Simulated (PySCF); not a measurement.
Gas-phase reaction: Al2H6 + 2 Cl = 2 AlH2Cl + 2 H

Computed with PySCF and rigid-rotor harmonic-oscillator thermochemistry at 1 bar. † marks an energy on the PBE0/def2-TZVP geometry and frequencies; other levels use their own. MP2 and CCSD(T) freeze the core. Open shells (unrestricted): Cl (multiplicity 2), H (multiplicity 2); the rest are closed-shell singlets. Spin-orbit splitting is ignored; it lowers the true energy and changes the entropy of Cl. Al2H6, AlH2Cl: computed as isolated molecules; such fragments, hydroxides, amides, oligomers or adducts are transient or little studied in the gas. MP2 isn't extrapolated to the basis-set limit. CCSD(T) isn't extrapolated to the basis-set limit.

```json
[
 {"level": "CCSD(T)/def2-SVP†", "ΔH°(298 K), kJ": "-125"},
 {"level": "CCSD(T)/def2-TZVPP†", "ΔH°(298 K), kJ": "(withheld)"},
 {"level": "HF/def2-TZVP†", "ΔH°(298 K), kJ": "-142"},
 {"level": "MP2/def2-SVP†", "ΔH°(298 K), kJ": "(withheld)"},
 {"level": "MP2/def2-TZVPP†", "ΔH°(298 K), kJ": "(withheld)"},
 {"level": "PBE/def2-SVP", "ΔH°(298 K), kJ": "-179"},
 {"level": "PBE0/def2-QZVP†", "ΔH°(298 K), kJ": "-167"},
 {"level": "r2SCAN/def2-TZVP†", "ΔH°(298 K), kJ": "(withheld)"},
 {"level": "ωB97X-V/def2-TZVP†", "ΔH°(298 K), kJ": "-159"}
]
```

Task: What belongs in the gaps?

Result: 
- CCSD(T)/def2-TZVPP†, ΔH°(298 K), kJ: -140
- MP2/def2-SVP†, ΔH°(298 K), kJ: -180
- MP2/def2-TZVPP†, ΔH°(298 K), kJ: -204
- r2SCAN/def2-TZVP†, ΔH°(298 K), kJ: -165
